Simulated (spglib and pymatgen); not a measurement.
```
CELL_PARAMETERS angstrom
      0.00000     2.46802     2.46802
      2.46802     0.00000     2.46802
      2.46802     2.46802     0.00000
ATOMIC_POSITIONS crystal
  Tm 0.00000 0.00000 0.00000
```

Q: Give the reciprocal lattice vectors (with 2π) and the volume of the Brillouin zone.

A: rows in 1/Å:
```
-1.2729   1.2729   1.2729
 1.2729  -1.2729   1.2729
 1.2729   1.2729  -1.2729
```

Zone volume 8.250 Å⁻³.

Q: How many irreducible k-points remain of a Γ-centred 12×12×12 mesh, with time reversal?

A: 72 of 1728.

Structure: Materials Project mp-10660, relaxed with DFT. (spglib and pymatgen; tolerance 0.01 Å.)
